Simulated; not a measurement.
pentachlorodisilane (HCl5Si2), singlet, geometry from GFN2-xTB; MP2/STO-3G.

The input:
Input for the program:
```yaml
crystal:
  periodic: [false, false, false]
  atoms:
    - {symbol: Cl, position_ang: [1.89046147, -1.95679434, 0.61530951]}
    - {symbol: Si, position_ang: [1.41286310, -0.23583106, -0.30689028]}
    - {symbol: Cl, position_ang: [2.41863119, 1.27150779, 0.56293635]}
    - {symbol: Si, position_ang: [-0.88879953, 0.14194200, -0.21109408]}
    - {symbol: Cl, position_ang: [-1.62786709, 0.25563369, 1.66827887]}
    - {symbol: Cl, position_ang: [-1.34886418, 1.87407233, -1.15443683]}
    - {symbol: Cl, position_ang: [-1.87448790, -1.34741894, -1.16619750]}
    - {symbol: H, position_ang: [1.87926045, -0.33456197, -1.68835575]}
basis:
  gaussian:
    orbitals: STO-3G
magnetization: {spin_polarized: false}
correlation: {method: mp2}
```

What the program printed (banner, timings and long lists left out):

```
Functional definition: HF
696 factors; integrals over basis functions are off by at most 2.9e-5 eV
mean field evaluation 1: about -77409.6719 eV, gradient 3.4e1 eV
mean field evaluation 2: about -77409.7368 eV, gradient 3.4e1 eV
mean field evaluation 4: about -77415.5440 eV, gradient 1.3e0 eV
mean field evaluation 8: about -77415.5581 eV, gradient 1.4e-6 eV
mean field -77415.55812138 eV, -2844.9692868107 hartree, gradient 7.8e-7 eV, S^2 0.000000; 0 other end points of the search recorded, 0 dependent functions left out
35 core orbitals not correlated
reference -77415.55812138 eV, -2844.9692868107 hartree; 22, 22 occupied and 7, 7 virtual orbitals, 696 factors
second order -2.33372260 eV of doubles, -0.00000000 eV of singles
Total energy: -77417.89184397 eV, -2845.0550495342 hartree
```
